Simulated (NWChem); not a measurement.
|  | SMILES | formula | geometry optimised at |
|---|---|---|---|
| A | [Sr]([Br])[Cl] | SrBrCl | PBE0/def2-SVP |
| B | C[O][SnH2][Cl] | CH5ClOSn | PBE0/def2-SVP |
| C | [SiH3][O][InH2] | InSiH5O | PBE0/def2-SVP |
| D | [Cl][Cd][SeH] | CdHSeCl | PBE0/def2-SVP |

Problem. Rank by dipole moment, lowest first, as NWChem gives it at r2SCAN/def2-SVP; def2 core potentials past Kr. Flexible species stand in one conformer each, which need not be the lowest.

Solution. D (1.51 D), B (2.04 D), C (2.61 D), A (3.63 D)
